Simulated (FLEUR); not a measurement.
A self-consistent single point of KF (Fm-3m, 2 atoms in the cell) with FLEUR.

Method of the run: LDA (Perdew-Zunger), all-electron FLAPW (FLEUR), scalar-relativistic valence.

```
CELL_PARAMETERS angstrom
      0.00000     2.67500     2.67500
      2.67500     0.00000     2.67500
      2.67500     2.67500     0.00000
ATOMIC_POSITIONS crystal
  K  0.00000 0.00000 0.00000
  F  0.50000 0.50000 0.50000
```

Reference input (self-consistent single point, DFT, PBE, all-electron FLAPW (FLEUR), scalar-relativistic valence): Kmax = 3.8 1/bohr; GmaxXC = 13.3 1/bohr; xcFunctional = pbe; jspins = 1; l_soc = F; mode = hist; fermiSmearingEnergy = 0.00036749 Htr; mesh (inpgen div1-3) = 9 9 9; inpgen gamma flag = false; Gmax = 13.3 1/bohr; numbands = 0; maxIterBroyd = 15. This run's input differs from it in these lines:

```diff
@@ -14,2 +14,3 @@
 &comp jspins=1 /
+&exco xctyp='pz' /
 &kpt div1=9 div2=9 div3=9 /
@@ -26,3 +27,3 @@
       <coreElectrons ctail="T" frcor="F" kcrel="0" coretail_lmax="0"/>
-      <xcFunctional name="pbe" relativisticCorrections="F"/>
+      <xcFunctional name="pz" relativisticCorrections="F"/>
       <magnetism jspins="1"/>
```

The program printed (abridged):

```
 Iteration:     1   Distance:      12.47998725 me/bohr^3
 Iteration:     2   Distance:      10.52969442 me/bohr^3
 Iteration:     3   Distance:       4.16313354 me/bohr^3
 Iteration:     4   Distance:       6.75245328 me/bohr^3
 Iteration:     5   Distance:       2.43897306 me/bohr^3
   [... 5 lines left out ...]
 Iteration:    11   Distance:       0.00264371 me/bohr^3
 Iteration:    12   Distance:       0.00020449 me/bohr^3
 Iteration:    13   Distance:       0.00016222 me/bohr^3
 Iteration:    14   Distance:       0.00000667 me/bohr^3
 Run finished successfully
 Stop message:
   Structural relaxation: Done

[file out, last iteration]
             iter=     15
[...]
          total density-effective poten   -1.0993978015E+03
          total charge density-energy d   -4.1755774704E+01
 Updated energy parameters for spin:           1
[...]
 fermi energy and band-weighting factors:

[...]
FERMIE:
          first approx. to ef    (T=0)  :  -0.040729 htr   (energy of the highest occ. eigenvalue)
          number of occ. states  (T=0)  :        280
          first approx. to seigv (T=0)  :  -5.961759 htr
          sum of weights of occ. states :   8.000000
          sum of semicore charge        :   0.000000 e
FERHIS:  Fermi-Energy by histogram:
          bandgap                     :   0.217743 htr
   [... lines left out ...]
          charge neutrality (T=0)     :   0.000000    (zero if the highest occ. eigenvalue is "entirely" occupied)
 Direct bandgap for spin            1 :   0.21774275974271387       Htr
 ---->    free energy=                      -700.0683091045 htr
   [... lines left out ...]
      extrapolation for T->0
 ---->    total electron energy=            -700.0683091045 htr
 ***** TOTAL FORCES ON ATOMS *****
 TOTAL FORCE FOR ATOM TYPE=  1  X=  0.000   Y=  0.000   Z=  0.000
                       FX_TOT= 0.000000 FY_TOT= 0.000000 FZ_TOT= 0.000000
 TOTAL FORCE FOR ATOM TYPE=  2  X=  5.055   Y=  5.055   Z=  5.055
                       FX_TOT= 0.000000 FY_TOT= 0.000000 FZ_TOT= 0.000000
 Structural relaxation: Done
```

The run converged in 14 iterations. FLEUR gives forces in its relaxation mode, with a further iteration, so its stop message speaks of a relaxation. Against the reference run the gap on the mesh goes from 6.319 to 5.925 eV.

The starting cell has typed, rounded lattice constants, without a prior relaxation at this level. Values depend on the basis (sphere radii, cutoffs, local orbitals), which need not be converged.

Cost on one core of a shared machine: roughly 30 s.
